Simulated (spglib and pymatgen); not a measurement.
Sc2S3 in C2/m

Space group C2/m (No. 12); a = 6.409 Å, b = 11.088 Å, c = 6.379 Å, α = γ = 90.00°, β = 109.56°

```tsv
atom	site	symmetry	x	y	z
Sc	4h	2	0.5000	0.1671	0.5000
Sc	2c	2/m	0.5000	0.5000	0.5000
Sc	2b	2/m	0.0000	0.5000	0.0000
S	8j	1	0.2486	0.3379	0.2591
S	4i	m	0.2617	0.0000	0.2553
```

Task: Generate every atomic position in the conventional cell.

Result: 20 atoms, in fractional coordinates:

```csv
atom,x,y,z
Sc,0.0000,0.3329,0.5000
Sc,0.0000,0.6671,0.5000
Sc,0.5000,0.1671,0.5000
Sc,0.5000,0.8329,0.5000
Sc,0.0000,0.0000,0.5000
Sc,0.5000,0.5000,0.5000
Sc,0.0000,0.5000,0.0000
Sc,0.5000,0.0000,0.0000
S,0.2486,0.3379,0.2591
S,0.2486,0.6621,0.2591
S,0.2514,0.1621,0.7409
S,0.2514,0.8379,0.7409
S,0.7486,0.1621,0.2591
S,0.7486,0.8379,0.2591
S,0.7514,0.3379,0.7409
S,0.7514,0.6621,0.7409
S,0.2383,0.5000,0.7447
S,0.2617,0.0000,0.2553
S,0.7383,0.0000,0.7447
S,0.7617,0.5000,0.2553
```

Structure: Materials Project mp-684969, relaxed with DFT. (spglib and pymatgen; tolerance 0.01 Å.)
